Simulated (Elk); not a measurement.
**Electronic structure of magnetic SrV2P2**

Aim: the bands and densities of states of SrV2P2 in the lowest state of several starts.

Program: Elk 11.2.3 (patched build). Level of theory: PBE; all-electron APW+lo, Dirac cores, scalar-relativistic bands. Results are calculated unless marked as measured.

## (1) Set-up

Symmetry: I4/mmm, No. 139, tetragonal system. Conventional cell: a = 4.173 Å, b = 4.173 Å, c = 13.095 Å, α = 90.00°, β = 90.00°, γ = 90.00°. Sr has 8 P at 3.46 Å nearest. V has 4 P at 2.55 Å nearest. P has 4 V at 2.55 Å and 4 Sr at 3.46 Å nearest. invented: BaMn2As2 (I4/mmm) with P for As, V for Mn, Sr for Ba. Farther neighbours are not listed.

The cell is a made-up one and need not be a known phase.

## (2) Ground-state run

Bands and densities of states are read from a converged potential, so the magnetic state comes first.

This is the lowest of the starts that converged (antiferro +-).

Moments are seeded by fields in the spheres (the last three columns under atoms), set against the wanted direction and reduced each loop.

Input file elk.in:

```
tasks
  0

xctype
  20

rgkmax
  7.0

nempty
  12

swidth
  0.003

reducebf
  0.5

epsengy
  1e-05

maxscl
  100

lmaxi
  3

spinpol
  .true.

sppath
  './'

avec
  -3.94249781928 3.94249781928 12.37298558044
  3.94249781928 -3.94249781928 12.37298558044
  3.94249781928 3.94249781928 -12.37298558044

atoms
  3
  'Sr.in'
  1
  0.0000000000 0.0000000000 0.0000000000   0.000000 0.000000 0.000000
  'V.in'
  2
  0.7500000000 0.2500000000 0.5000000000   0.000000 0.000000 -0.045000
  0.2500000000 0.7500000000 0.5000000000   0.000000 0.000000 0.045000
  'P.in'
  2
  0.6380767200 0.6380767200 0.0000000000   0.000000 0.000000 0.000000
  0.3619232800 0.3619232800 0.0000000000   0.000000 0.000000 0.000000

ngridk
  8 8 8
```

Launch:

```sh
> OMP_NUM_THREADS=4 elk
```

Numbers of over 12 decimals in the logs are rounded to 6 here.

The log of the run:

```text
Warning(gndstate): core states of species 3 leak from the muffin-tin :   0.3082647386E-03

--- INFO.OUT ---
┌─────────────────────────┐
│ Elk code version 11.2.3 │
└─────────────────────────┘

All units are atomic (Hartree, Bohr, etc.)

┌─────────────────────────────────────────────────┐
│ Ground-state run starting from atomic densities │
└─────────────────────────────────────────────────┘

Lattice vectors :
  -3.942497819       3.942497819       12.37298558
   3.942497819      -3.942497819       12.37298558
   3.942497819       3.942497819      -12.37298558

Species : 1 (Sr)
 parameters loaded from : Sr.in
 name : strontium
 nuclear charge    :   -38.00000000
 electronic charge :    38.00000000
 atomic mass :    159721.4892
 muffin-tin radius :    2.600000000
 number of radial points in muffin-tin :   1193
 inner part over the whole radius :   0.9909106339E-02
 number on inner part of muffin-tin    :    847
 approximate nuclear radius :   0.8067967193E-04
 number of mesh points to nuclear radius :    415
 atomic positions (lattice), magnetic fields (Cartesian) :
  1 :   0.00000000  0.00000000  0.00000000    0.00000000  0.00000000  0.00000000

Species : 2 (V)
 parameters loaded from : V.in
 name : vanadium
 nuclear charge    :   -23.00000000
 electronic charge :    23.00000000
 atomic mass :    92860.67382
 muffin-tin radius :    2.400000000
 number of radial points in muffin-tin :    993
 inner part over the whole radius :   0.9920165687E-02
 number on inner part of muffin-tin    :    699
 approximate nuclear radius :   0.6897515165E-04
 number of mesh points to nuclear radius :    327
 atomic positions (lattice), magnetic fields (Cartesian) :
  1 :  -0.25000000  0.25000000  0.50000000    0.00000000  0.00000000 -0.04500000
  2 :   0.25000000 -0.25000000  0.50000000    0.00000000  0.00000000  0.04500000

Species : 3 (P)
 parameters loaded from : P.in
 name : phosphorus
 nuclear charge    :   -15.00000000
 electronic charge :    15.00000000
 atomic mass :    56461.71230
 muffin-tin radius :    2.200000000
 number of radial points in muffin-tin :    793
 inner part over the whole radius :   0.9987340520E-02
 number on inner part of muffin-tin    :    554
 approximate nuclear radius :   0.6081821256E-04
 number of mesh points to nuclear radius :    248
 atomic positions (lattice), magnetic fields (Cartesian) :
  1 :  -0.36192328 -0.36192328  0.00000000    0.00000000  0.00000000  0.00000000
  2 :   0.36192328  0.36192328  0.00000000    0.00000000  0.00000000  0.00000000

Total number of atoms per unit cell :    5
Total muffin-tin volume :    278.6383244
 ratio of muffin-tin to unit cell volume :   0.3622124953

Spin treatment :
 spin-polarised
 global magnetic field (Cartesian) :    0.000000000       0.000000000       0.000000000
 collinear magnetisation in z-direction

Number of Bravais lattice symmetries :   16
Number of crystal symmetries         :   16
Crystal has inversion symmetry
Real symmetric eigensolver will be used

k-point grid :      8     8     8
k-point offset :    0.000000000       0.000000000       0.000000000
k-point set is reduced with full crystal symmetry group
Total number of k-points :       59

Muffin-tin radius times maximum |G+k| :    7.000000000
 using average radius
Maximum |G+k| for APW functions       :    2.966101695
Maximum (1/2)|G+k|²                   :    4.398879632
Maximum |G| for potential and density :    12.00000000
Constant for pseudocharge density :    8
 order of it for each species :   15  15  15
 order of it for pair densities of each species (exact exchange by exxq0 0: 15) :   12  10   8
Radial integration step length :    1

G-vector grid sizes :     54    54    54
Number of G-vectors :    22403

Maximum angular momentum used for
 APW functions            :    8
 outer part of muffin-tin :    6
 inner part of muffin-tin :    3

Number of empty states         :     60
Total number of valence states :    168
Total number of core states    :     68

Third-order local-orbitals added for an l without core states : T
Total number of local-orbitals :     54

Exchange-correlation functional :     20     0     0
 Perdew-Burke-Ernzerhof, Phys. Rev. Lett. 77, 3865 (1996)
 gradient requirement :    1
 generalised gradient approximation (GGA)

Smearing type :    3
 Fermi-Dirac
Smearing width :   0.3000000000E-02
Effective electronic temperature (K) :    947.3250744

Mixing type :    3
 Broyden mixing, J. Phys. A: Math. Gen. 17, L317 (1984)

Kohn-Sham potential initialised from atomic data

┌──────────────────────────────┐
│ Self-consistent loop started │
└──────────────────────────────┘

┌─────────────────┐
│ Loop number : 1 │
└─────────────────┘

Energies :
 Fermi                       :     0.109891
 sum of occupied eigenvalues :     -3372.3833044499
 electron kinetic            :      5878.7414162778
 core electron kinetic       :      5649.9938730099
 Coulomb                     :     -11400.155533444
 Coulomb potential           :     -8926.7806149591
 nuclear-nuclear             :     -733.05538526376
 electron-nuclear            :     -12423.431469531
 Hartree                     :      1756.3313213507
 Madelung                    :     -6936.7652259644
 xc potential                :     -324.21835645752
 xc effective B-field        :    -0.102652
 external B-field            :      0.000000
 exchange                    :     -237.41053707014
 correlation                 :     -5.090491
 electron entropic           :    -0.37795257211434E-02
 total energy                :     -5763.9189246713
 (external B-field energy excluded from total)

Density of states at Fermi energy :    127.0069362
 (states/Hartree/unit cell)

Estimated indirect band gap :   0.5094246128E-03
 from k-point 38 to k-point 56
Estimated direct band gap   :   0.1568969034E-02
 at k-point 59

Charges :
 core                        :    68.00000000
 valence                     :    46.00000000
 interstitial                :    8.308556713
 muffin-tins (core leakage)
  species : 1 (Sr)
   atom 1                    :    35.76666775     (  0.2838994939E-04)
  species : 2 (V)
   atom 1                    :    21.55388264     ( -0.2221808550E-06)
   atom 2                    :    21.55388264     ( -0.2221808550E-06)
  species : 3 (P)
   atom 1                    :    13.40850513     (  0.3117658376E-03)
   atom 2                    :    13.40850513     (  0.3117658376E-03)
 total in muffin-tins        :    105.6914433
 total calculated charge     :    113.9991943
 total charge                :    114.0000000
 error                       :   0.8056837621E-03

Moments :
 interstitial                :   0.9937099640E-17
 muffin-tins
  species : 1 (Sr)
   atom 1                    :  -0.1418808714E-22
  species : 2 (V)
   atom 1                    :    1.632592599
   atom 2                    :   -1.632592599
  species : 3 (P)
   atom 1                    :  -0.6055949858E-20
   atom 2                    :   0.6055949858E-20
 total in muffin-tins        :    0.000000000
 total moment                :   0.9937099640E-17

[... earlier loops left out ...]

┌──────────────────┐
│ Loop number : 24 │
└──────────────────┘

Energies :
 Fermi                       :     0.216117
 sum of occupied eigenvalues :     -3363.4149680489
 electron kinetic            :      5879.5350944688
 core electron kinetic       :      5649.2630554419
 Coulomb                     :     -11399.945192185
 Coulomb potential           :     -8928.2870413826
 nuclear-nuclear             :     -733.05538526376
 electron-nuclear            :     -12421.421323605
 Hartree                     :      1754.5315166836
 Madelung                    :     -6935.8016714938
 xc potential                :     -314.58937588317
 xc effective B-field        :    -0.73645348946753E-01
 external B-field            :      0.000000
 exchange                    :     -237.29918592928
 correlation                 :     -5.094043
 electron entropic           :    -0.32676571508383E-02
 total energy                :     -5762.8065942975
 (external B-field energy excluded from total)

Density of states at Fermi energy :    110.5367781
 (states/Hartree/unit cell)

Estimated indirect band gap :   0.2124582895E-03
 from k-point 9 to k-point 23
Estimated direct band gap   :   0.7538941216E-02
 at k-point 5

Charges :
 core                        :    68.00000000
 valence                     :    46.00000000
 interstitial                :    8.596280585
 muffin-tins (core leakage)
  species : 1 (Sr)
   atom 1                    :    35.89636515     (  0.2810317357E-04)
  species : 2 (V)
   atom 1                    :    21.43946253     ( -0.2221835782E-06)
   atom 2                    :    21.43946253     ( -0.2221835782E-06)
  species : 3 (P)
   atom 1                    :    13.31421461     (  0.3082647386E-03)
   atom 2                    :    13.31421461     (  0.3082647386E-03)
 total in muffin-tins        :    105.4037194
 total calculated charge     :    113.9992100
 total charge                :    114.0000000
 error                       :   0.7899567050E-03

Moments :
 interstitial                :  -0.2801050412E-17
 muffin-tins
  species : 1 (Sr)
   atom 1                    :  -0.3998602273E-22
  species : 2 (V)
   atom 1                    :    1.327747511
   atom 2                    :   -1.327747511
  species : 3 (P)
   atom 1                    :  -0.8162476847E-22
   atom 2                    :   0.8162476847E-22
 total in muffin-tins        :    0.000000000
 total moment                :  -0.2801050412E-17

┌──────────────────────────────┐
│ Self-consistent loop stopped │
└──────────────────────────────┘

Warning : core states of species 3 leak from the muffin-tin :   0.3082647386E-03

Wrote STATE.OUT
```

It took 6.8 min on 4 threads of Arm Neoverse V2, shared host; peak memory 0.44 GiB.

Spin moment in the muffin-tin sphere by atom:

| atom | spin moment in the muffin-tin sphere (μB) |
| --- | --- |
| Sr1 | 0.00 |
| V2 | 1.33 |
| V3 | -1.33 |
| P4 | 0.00 |
| P5 | 0.00 |

This step gave:

| Property | Result |
| --- | --- |
| density of states at the Fermi level | 4.062 states/eV/cell |
| moment between the spheres | 0 μB |
| magnetization | 0 μB |
| final state | antiferromagnetic |

## (3) Bands and density of states

The potential is kept. Point names follow a standard table for this cell's lattice and can differ from other conventions. The density of states is interpolated from the levels on the mesh (so its value at the Fermi level can differ from the smeared one of the ground-state run), and the bands are solved anew along a path of special points.

Changes to elk.in since step 2:

```diff
@@ -1,3 +1,5 @@
 tasks
-  0
+  10
+  20
+  15
 
@@ -45,4 +47,4 @@
   2
-  0.7500000000 0.2500000000 0.5000000000   0.000000 0.000000 -0.045000
-  0.2500000000 0.7500000000 0.5000000000   0.000000 0.000000 0.045000
+  0.7500000000 0.2500000000 0.5000000000   0.000000 0.000000 -0.000045
+  0.2500000000 0.7500000000 0.5000000000   0.000000 0.000000 0.000045
   'P.in'
@@ -54 +56,15 @@
   8 8 8
+
+wplot
+  300 60 1
+  -0.35000 0.25000
+
+plot1d
+  7 84
+  0.00000000 0.00000000 0.00000000
+  0.00000000 0.00000000 0.50000000
+  0.25000000 0.25000000 0.25000000
+  0.00000000 0.50000000 0.00000000
+  0.00000000 0.00000000 0.00000000
+  0.50000000 0.50000000 -0.50000000
+  0.27538247 0.72461753 -0.27538247
```

Launch:

```sh
> OMP_NUM_THREADS=4 elk
```

The log of the run:

```text
┌─────────────────────────────────┐
│ Elk code version 11.2.3 started │
└─────────────────────────────────┘

Info(readinput): the functional depends on the density's gradient
 muffin-tin radial points multiplied by    2.00000
 (not where nrmtscf is given)

┌───────────────────┐
│ Current task : 10 │
└───────────────────┘

Info(writedos):
 Total density of states written to TDOS.OUT

 Partial density of states written to PDOS_Sss_Aaaaa.OUT
 for all species and atoms

 Spin-quantisation axis :    0.000000000       0.000000000       1.000000000

 Eigenvalues of a random matrix symmetrised with the site
 symmetries in the Yₗₘ basis written to ELMIREP.OUT for all
 species and atoms. Degenerate eigenvalues correspond to
 irreducible representations of each site symmetry group

 Interstitial density of states written to IDOS.OUT

 Fermi energy is at zero in plots

 DOS units are states/Hartree/unit cell

┌───────────────────┐
│ Current task : 20 │
└───────────────────┘

Info(bandstr):
 Band structure plot written to BAND.OUT

 Fermi energy is at zero in plot

 Vertex location lines written to BANDLINES.OUT

┌───────────────────┐
│ Current task : 15 │
└───────────────────┘

Info(writelsj):
 muffin-tin L, S and J expectation values written to LSJ.OUT

┌──────────────────┐
│ Elk code stopped │
└──────────────────┘
```

Wall time 79 s (4 threads); peak memory 0.74 GiB.

The electronic bands at the labelled points (eV, zero at the Fermi level; # counts the bands kept):

| point | up #8 | up #9 | up #10 | up #11 | down #8 | down #9 | down #10 | down #11 |
| --- | --- | --- | --- | --- | --- | --- | --- | --- |
| Γ | -0.49 | 0.86 | 1.16 | 1.16 | -0.49 | 0.86 | 1.16 | 1.16 |
| 0.52 of the way | -0.55 | -0.26 | 0.27 | 0.83 | -0.55 | -0.26 | 0.27 | 0.83 |
| X | -0.94 | -0.83 | -0.58 | 0.14 | -0.94 | -0.83 | -0.58 | 0.14 |
| halfway | -0.94 | -0.87 | -0.58 | 0.15 | -0.94 | -0.87 | -0.58 | 0.15 |
| P | -0.96 | -0.94 | -0.58 | 0.14 | -0.96 | -0.94 | -0.58 | 0.14 |
| halfway | -0.69 | -0.55 | -0.14 | 0.46 | -0.69 | -0.55 | -0.14 | 0.46 |
| N | -0.27 | -0.16 | 0.04 | 0.21 | -0.27 | -0.16 | 0.04 | 0.21 |
| halfway | -0.39 | 0.28 | 0.70 | 0.81 | -0.39 | 0.28 | 0.70 | 0.81 |
| Γ | -0.49 | 0.86 | 1.16 | 1.16 | -0.49 | 0.86 | 1.16 | 1.16 |
| halfway | -0.51 | 0.33 | 1.13 | 1.21 | -0.51 | 0.33 | 1.13 | 1.21 |
| M | -0.35 | -0.30 | 0.97 | 1.27 | -0.35 | -0.30 | 0.97 | 1.27 |
| halfway | -0.43 | -0.04 | 0.89 | 1.00 | -0.43 | -0.04 | 0.89 | 1.00 |
| S | -0.28 | -0.23 | 0.18 | 0.29 | -0.28 | -0.23 | 0.18 | 0.29 |

The density of states has structure finer than the step of the table below, so its rows give means over 0.5 eV, whole bins alone (the curve runs from -9.52 to 6.75 eV). Peaks (eV: height): up -2.72: 6.20, 1.09: 5.62, 2.12: 4.46, 2.45: 5.30; down -2.72: 6.20, 1.09: 5.62, 2.12: 4.46, 2.45: 5.30; Sr1 p up -3.16: 0.037, 4.14: 0.0341, 5.66: 0.0288, 6.53: 0.0374; Sr1 p down -3.16: 0.037, 4.14: 0.0341, 5.66: 0.0288, 6.53: 0.0374; V2 d up -0.49: 2.36, -0.11: 1.19, 0.44: 1.46, 1.09: 1.43.

Density of states against energy, zero at the Fermi level; means over each step; 7 of 8 lines; values in states/eV/cell:

| energy (eV) | up | down | Sr1 p up | Sr1 p down | V2 d up | V2 d down | P4 p up |
| --- | --- | --- | --- | --- | --- | --- | --- |
| -5.0 | 0 | 0 | 0 | 0 | 0 | 0 | 0 |
| -4.5 | 0.713 | 0.713 | 0.00276 | 0.00276 | 0.0249 | 0.0243 | 0.0935 |
| -4.0 | 2.45 | 2.45 | 0.0141 | 0.0141 | 0.136 | 0.0768 | 0.330 |
| -3.5 | 1.08 | 1.08 | 0.00627 | 0.00627 | 0.101 | 0.0552 | 0.152 |
| -3.0 | 2.99 | 2.99 | 0.0242 | 0.0242 | 0.372 | 0.155 | 0.486 |
| -2.5 | 3.17 | 3.17 | 0.0118 | 0.0118 | 0.392 | 0.230 | 0.527 |
| -2.0 | 1.45 | 1.45 | 0.00167 | 0.00167 | 0.200 | 0.124 | 0.244 |
| -1.5 | 0.248 | 0.248 | 2.3e-4 | 2.3e-4 | 0.0679 | 0.0323 | 0.0225 |
| -1.0 | 1.96 | 1.96 | 0.00393 | 0.00393 | 0.904 | 0.396 | 0.0187 |
| -0.5 | 2.90 | 2.90 | 0.00636 | 0.00636 | 1.52 | 0.388 | 0.0561 |
| 0.0 | 1.91 | 1.91 | 0.00344 | 0.00344 | 0.921 | 0.303 | 0.0523 |
| 0.5 | 2.18 | 2.18 | 0.00251 | 0.00251 | 1.08 | 0.472 | 0.0447 |
| 1.0 | 3.78 | 3.78 | 0.00830 | 0.00828 | 0.983 | 1.71 | 0.0431 |
| 1.5 | 2.27 | 2.27 | 0.00632 | 0.00632 | 0.371 | 0.970 | 0.0355 |
| 2.0 | 2.64 | 2.64 | 0.00985 | 0.00985 | 0.500 | 1.06 | 0.0870 |
| 2.5 | 2.40 | 2.40 | 0.00452 | 0.00452 | 0.399 | 1.07 | 0.108 |
| 3.0 | 1.19 | 1.19 | 0.00545 | 0.00546 | 0.111 | 0.284 | 0.0647 |
| 3.5 | 1.50 | 1.50 | 0.00993 | 0.00993 | 0.136 | 0.243 | 0.0600 |
| 4.0 | 2.25 | 2.25 | 0.0243 | 0.0243 | 0.172 | 0.279 | 0.0683 |
| 4.5 | 2.29 | 2.29 | 0.0226 | 0.0226 | 0.145 | 0.267 | 0.0794 |
| 5.0 | 1.62 | 1.62 | 0.0168 | 0.0168 | 0.0834 | 0.132 | 0.0663 |
| 5.5 | 2.74 | 2.74 | 0.0215 | 0.0215 | 0.128 | 0.179 | 0.129 |
| 6.0 | 1.29 | 1.29 | 0.0149 | 0.0149 | 0.0563 | 0.0861 | 0.0752 |

## (4) Summary of results

| Quantity | Value |
| --- | --- |
| state | antiferromagnetic |
| largest moment | 1.33 μB |

What this shows: Right at the Fermi level (the table gives means over its steps) the density of states is 1.9 states/eV a cell for spin up and 1.9 for spin down. Within the window shown, the centres of the V2 d states of the two spins lie 1.1 eV apart, a rough measure of the splitting of the spins. The state is the lowest of the starts that converged. These are Kohn–Sham levels without spin–orbit coupling.

[Logs and program files are shortened in this print: banners, set-up blocks, solver, clock and traceback lines can be left out without a mark of their own.]

[Logs are printed without paths, hosts, clocks, repeated set-up lines and the standing remarks that a program may print on its own settings, such as how far it seeks lower states.]

[Hosts, paths, dates, database ids (printed as entryN), source tags and the programs' standing remarks are cut or masked in the printed files.]

[Where a cell is said to come from a database of computed structures, the database is the Materials Project.]
